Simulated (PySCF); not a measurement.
Gas-phase reaction: GaCl3 + H2 → GaH2Cl + 2 Cl

Method: PySCF energies (xtb for GFN2) plus ideal-gas RRHO corrections (1 bar). † marks an energy on the PBE0/def2-TZVP geometry and frequencies; other levels use their own. CCSD(T) freezes the core. 6-31G* has spherical d functions here. Open shells (unrestricted): Cl (multiplicity 2, electronic degeneracy 6); the rest are closed-shell singlets. GFN2 has no spin-polarisation term. Spin-orbit splitting is ignored; it lowers the true energy and changes the entropy of Cl. Ga: all electrons, no relativistic terms. GaH2Cl: computed as isolated molecules; such fragments, hydroxides, amides, oligomers or adducts are transient or little studied in the gas. CCSD(T) isn't extrapolated to the basis-set limit; its ΔH°(298 K) is 576.9 kJ in def2-SVP and 604.4 kJ in def2-TZVPP. The harmonic model lacks anharmonicity and excited electronic states, which grow with temperature; levels with a mode under 35 cm⁻¹ are left out.

| level | ΔE electronic, kJ | ΔH°(298 K), kJ | ΔS°(298 K), J/K | ΔG°(1000 K), kJ |
|---|---|---|---|---|
| CCSD(T)/def2-SVP† | 578 | 577 | 145 | 435 |
| GFN2-xTB | 649 | 648 | 141 | 509 |
| HF/6-31G* | 435 | 434 | 146 | 291 |
| M06-2X/def2-TZVP† | 647 | 647 | 145 | 505 |
| PBE/def2-TZVP† | 625 | 625 | 145 | 483 |
| PBE0/def2-QZVP† | 612 | 612 | 145 | 470 |
| r2SCAN/def2-TZVP† | 630 | 629 | 145 | 488 |
| LDA/def2-TZVP† | 699 | 699 | 145 | 557 |
| ωB97X-V/def2-TZVP† | 618 | 617 | 145 | 476 |
ΔH° is lowest at HF/6-31G* and highest at LDA/def2-TZVP†. No reference value is set beside these.
